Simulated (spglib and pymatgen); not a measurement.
```yaml
crystal:
  lattice:
    - [3.58457, -4.08395, 0.00000]
    - [3.58457, 4.08395, 0.00000]
    - [0.00000, 0.00000, 4.09912]
  atoms:
    - { symbol: Mn, position: [0.00000, 0.00000, 0.00000] }
    - { symbol: Mn, position: [0.27566, 0.72434, 0.50000] }
    - { symbol: Mn, position: [0.72434, 0.27566, 0.50000] }
    - { symbol: Pd, position: [0.50000, 0.50000, 0.00000] }
    - { symbol: Pd, position: [0.50000, 0.00000, 0.00000] }
    - { symbol: Pd, position: [0.00000, 0.50000, 0.00000] }
    - { symbol: Pd, position: [0.22350, 0.22350, 0.50000] }
    - { symbol: Pd, position: [0.77650, 0.77650, 0.50000] }
```

Problem. Compute the reciprocal basis b1, b2, b3 (a_i·b_j = 2π δ_ij).

Solution. rows in 1/Å:
```
 0.8764  -0.7693   0.0000
 0.8764   0.7693   0.0000
 0.0000   0.0000   1.5328
```

Zone volume 2.067 Å⁻³.

Problem. How many irreducible k-points remain of a Γ-centred 4×4×6 mesh, with time reversal?

Solution. 28 of 96.

Structure: Materials Project mp-1078895, relaxed with DFT. (spglib and pymatgen; tolerance 0.01 Å.)
